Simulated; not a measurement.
Reaction: HBOF (SMILES FB[O], doublet) → HBOF (SMILES O[B]F, doublet)
Each species at its own B3LYP-D3(BJ)/def2-TZVP minimum, one conformer.

Total energies in hartree. Open shells are spin-unrestricted; no spin-orbit coupling. Cores are frozen in correlated methods. No relativity.

```csv
species,HF/cc-pVTZ,CCSD(T)/cc-pVTZ,HF/cc-pVQZ,CCSD(T)/cc-pVQZ,CCSDT(Q)/cc-pVTZ
"1: HBOF (SMILES [O]BF, doublet)",-199.70440,-200.27459,-199.72016,-200.33549,-200.27614
"2: HBOF (SMILES O[B]F, doublet)",-199.70177,-200.28963,-199.71840,-200.35267,-200.29073
```

Q: Work out the isomerisation energy (electronic) in kcal/mol: take Hartree-Fock from cc-pVQZ, extrapolate the CCSD(T) correlation energy as X^-3 (X = 3, 4), and add CCSDT(Q) - CCSD(T) in cc-pVTZ. 1 hartree = 627.51 kcal/mol.

A: 
Species 1: correlation (64·(-0.61533) - 27·(-0.57019))/37 = -0.64827; step -0.00155; E1 = -199.72016 + (-0.64827) + (-0.00155) = -200.36998
Species 2: correlation (64·(-0.63427) - 27·(-0.58786))/37 = -0.66814; step -0.00110; E2 = -199.71840 + (-0.66814) + (-0.00110) = -200.38764
-1·E1 +1·E2 = -0.01766 hartree = -11.1 kcal/mol.
